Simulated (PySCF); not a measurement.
Computed with PBE0-D4/def2-TZVP run with PySCF 2.14.0. All species are isolated molecules in the gas phase. One relaxed conformer stands for a flexible species; it need not be the lowest. 

Reference species (SMILES): `[Si](Br)(Br)(Br)Br` (neutral, multiplicity 1).

| Item | Value |
|---|---|
| HOMO | -8.69 eV |
| HOMO–LUMO gap | 7.05 eV |

Changed species: `O[Si](O)(O)Br` (3 of 4 Br replaced by OH; the reference has 0 of 4 Br replaced by OH).

### Question
Predict the effect on the HOMO and HOMO–LUMO gap.

### Answer
the HOMO increases by 0.15 eV, to -8.54 eV; the HOMO–LUMO gap goes up by 1.79 eV, to 8.84 eV.
